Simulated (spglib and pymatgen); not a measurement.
**Nb₃Au in Cmmm**

Space group Cmmm (No. 65); a = 3.478 Å, b = 4.412 Å, c = 9.352 Å, α = 90.00°, β = 90.00°, γ = 90.00°

```
atom  site  symmetry       x       y       z
----  ----  --------  ------  ------  ------
Nb      4l       mm2  0.0000  0.5000  0.2481
Nb      2d       mmm  0.5000  0.5000  0.5000
Au      2a       mmm  0.0000  0.0000  0.0000
```

The cell is strained by +3 % along [110]; perpendicular directions and fractional coordinates are kept.

Q: Give the symmetry of the changed crystal and its independent sites.

A: Monoclinic, point group 2/m (order 4, from 8), Pearson symbol mP4. Geometry alone; nothing is said of energy. Sites in one of the equivalent settings:

Space group P2/m (No. 10); a = 2.8138 Å, b = 9.3525 Å, c = 2.8934 Å, α = γ = 90.00°, β = 103.89°

| atom | site | symmetry | x | y | z |
|---|---|---|---|---|---|
| Nb | 2l | 2 | 0.5000 | 0.2481 | 0.5000 |
| Nb | 1b | 2/m | 0.0000 | 0.5000 | 0.0000 |
| Au | 1a | 2/m | 0.0000 | 0.0000 | 0.0000 |

Coordinates from mp-1220645 of the Materials Project (computed, not measured). Analysis: spglib and pymatgen, 0.01 Å.
